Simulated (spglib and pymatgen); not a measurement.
# TmGaAg structure problem

Here is the system:

```yaml
crystal:
  lattice:
    - [5.19113, -2.22951, 0.00000]
    - [5.19113, 2.22951, 0.00000]
    - [-4.66561, 0.00000, 5.22959]
  atoms:
    - { symbol: Tm, position: [0.53394, 0.53394, 0.28998] }
    - { symbol: Tm, position: [0.46606, 0.46606, 0.71002] }
    - { symbol: Ga, position: [0.84174, 0.84174, 0.88076] }
    - { symbol: Ga, position: [0.15826, 0.15826, 0.11924] }
    - { symbol: Ag, position: [0.17307, 0.17307, 0.71964] }
    - { symbol: Ag, position: [0.82693, 0.82693, 0.28036] }
```

Question: Determine the space group and list the independent atoms.

Answer: Monoclinic, point group 2/m, Pearson symbol mS12; the primitive cell holds 6 atoms. Sites, in one of the equivalent choices of origin:

Space group C2/m (No. 12); a = 10.382 Å, b = 4.459 Å, c = 7.008 Å, α = 90.00°, β = 131.74°, γ = 90.00°

| atom | site | symmetry | x | y | z |
|---|---|---|---|---|---|
| Tm | 4i | m | 0.0339 | 0.5000 | 0.2900 |
| Ga | 4i | m | 0.1583 | 0.0000 | 0.1192 |
| Ag | 4i | m | 0.1731 | 0.0000 | 0.7196 |

Coordinates from mp-1216629 of the Materials Project (computed, not measured). Worked out with spglib and pymatgen to 0.01 Å.
